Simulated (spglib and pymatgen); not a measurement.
This cell was written in a non-standard basis with a shifted origin.

```xyz
7
Lattice="-4.1296 -4.1296 -4.1296 -4.1296 0.0000 4.1296 4.1296 4.1296 0.0000" Properties=species:S:1:pos:R:3 pbc="T T T"
B      0.1833     0.2332    -1.7497
B      0.1833     2.7120     2.3799
B      0.1833     1.4726     1.1405
B      1.4227     1.4726    -1.7497
B     -1.0561     1.4726     2.3799
B      0.1833     1.4726    -0.5103
Nd    -1.8815    -0.5922     0.3151
```

Problem. What is the symmetry of this crystal? Give space group, standard cell and sites.

Solution. Cubic, point group m-3m, Pearson symbol cP7; the primitive cell holds 7 atoms. Sites, in one of the equivalent choices of origin:

Space group Pm-3m (No. 221); a = b = c = 4.130 Å, α = β = γ = 90.00°

| atom | site | symmetry | x | y | z |
|---|---|---|---|---|---|
| Nd | 1a | m-3m | 0.0000 | 0.0000 | 0.0000 |
| B | 6f | 4m.m | 0.1999 | 0.5000 | 0.5000 |

The structure is the DFT-relaxed one (GGA, GGA+U or r2SCAN) of Materials Project entry mp-1929. (spglib and pymatgen; tolerance 0.01 Å.)
